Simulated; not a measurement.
Checking a run of the unnamed code on a (100) slab of CoSn (cut from a parent of space group no. 191; 18 atoms in the cell). The aim is a self-consistent single point with DFT, LDA (PW92), plane waves, PAW files made with PBE.

Cell that was meant: a = 4.2747 Å, b = 5.3552 Å, c = 24.8724 Å, α = 90.00°, β = 90.00°, γ = 90.00°.

Part of the input:

Input for the unnamed code:
```yaml
basis:
  ecutwfc: 420.0 eV
kpoints:
  mp_grid: { grid: [1, 1, 1] }
hamiltonian:
  xc: lda
  pseudopotentials: { paw: { folder: ./paw }, kind: paw }
```

Output, abridged:

```
WARN dft: RAYON_NUM_THREADS=1 ignored (pool sized by the plan → 1); use --threads N
Pseudopotentials: kind: paw
   [... lines left out ...]
PAW frozen core: Sn, regenerated for the run's functional, and the local potential with it
Initial density: superposition of atomic densities (neutral atoms: chi_scale 0, normalization atom)
Initial wavefunctions: pseudopotential atomic-orbital guess
Eigensolver: davidson
Functional: x = slater, c = lda
SCF iter   1: F=—  HF=-98494.620448 eV  |F-HF|=—  |Δ(HF+E_count)|=         —  Δρ=1.83e-1  dr2=2.63e2  ethr=3.10e-3  ⟨swp⟩=8.0  Hψ=761  notcnv=0  defer=6
all-band conjugate gradients solve this SCF's bands
preconditioner: auto → LDOS
SCF iter   2: F=—  HF=-98701.218628 eV  |F-HF|=—  |Δ(HF+E_count)|=    2.07e2  S|Δr|=    0.00e0  Δρ=5.99e-1  dr2=5.42e3  ethr=3.10e-3  ⟨swp⟩=8.0  Hψ=651  notcnv=0  defer=19  recentre
   [... lines left out ...]
SCF iter  26: F=—  HF=-98469.013769 eV  |F-HF|=—  |Δ(HF+E_count)|=   3.04e-7  S|Δr|=    0.00e0  Δρ=7.39e-6  dr2=6.28e-7  ethr=4.48e-10  ⟨swp⟩=1.0  Hψ=151  notcnv=0  defer=17
SCF iter  27: F=—  HF=-98469.013769 eV  |F-HF|=—  |Δ(HF+E_count)|=   1.08e-7  S|Δr|=    0.00e0  Δρ=3.74e-6  dr2=1.66e-7  ethr=2.25e-10  ⟨swp⟩=2.0  Hψ=155  notcnv=0  defer=17
SCF iter  28: F=-98469.013769 eV  HF=-98469.013769 eV  |F-HF|=3.88e-8  |Δ(HF+E_count)|=   4.28e-9  S|Δr|=    0.00e0  Δρ=3.04e-6  dr2=8.01e-8  ethr=3.58e-11  ⟨swp⟩=16.0  Hψ=943  notcnv=0
SCF 1 converged in 28 iterations: F = -98469.013769 eV  dr2 = 8.01e-8
Stability not checked (fill_not_monotonic)
Free energy (F): -98469.013769 eV
Internal energy: -98468.969476 eV  (E = F + TS)
E sigma→0 (E₀):  -98468.999005 eV
Entropy (-TS):   -0.044293 eV (-2.461 meV/atom)
Fermi energy:    5.964264 eV
--- Forces (eV/Å), atoms counted from 1 ---
  atom   1  Co    -0.00000000     0.00000000     0.60792734
  atom   2  Co    -0.00000000     0.81082471     1.79279419
  atom   3  Co    -0.00000000    -0.81082471     1.79279419
   [... lines left out ...]
  atom  18  Sn    -0.00000000    -0.00000000     0.01943396
--- Stress (GPa, compression-positive) ---
      -11.851687      -0.000000       0.000000
       -0.000000       1.855340      -0.000000
        0.000000      -0.000000      -6.471068
  P = ⅓ Tr σ = -5.4891 GPa (-54.891 kbar)
  The stress holds the Pulay correction. Without it, at fixed plane waves, as pw.x and ABINIT print it: P = -5.5127 GPa
```

Q: Is anything amiss in this input, and did it matter?

A: The run is not sound. The fault is a single k-point for a small metallic cell. One k-point cannot sample the Fermi surface of a small cell. To fix it, use a converged k-point mesh. The run converged in 28 iterations without an error; against the sound input the free energy rises by 434 meV/atom and the largest force goes from 1.700 to 1.968 eV/Å.

The sound input it was made from differs as follows (other fixes are possible):
```diff
-  mp_grid: { grid: [1, 1, 1] }
+  mp_grid: { grid: [5, 4, 1] }
```

With that input, the run converged in 19 iterations: free energy E − TS (on the zero of these files) -98476.8219 eV; Fermi level (on the code's own zero) 5.76 eV; pressure averaged over the cell with its vacuum -7.08 GPa; largest force (vector length) 1.700 eV/Å (DFT, LDA (PW92), plane waves, PAW files made with PBE).

On the sound input: the starting cell comes from a database of computed structures (which also holds hypothetical and non-ambient phases and stackings), without a prior relaxation at this level. The slab is cut from that crystal, and its faces are unrelaxed. Its lattice was rescaled in the plane by a random factor within 2.5 % of one. Spin polarisation is off. The two faces of this cut differ, and no dipole correction was used. Forces in this geometry exceed 1 eV/Å.
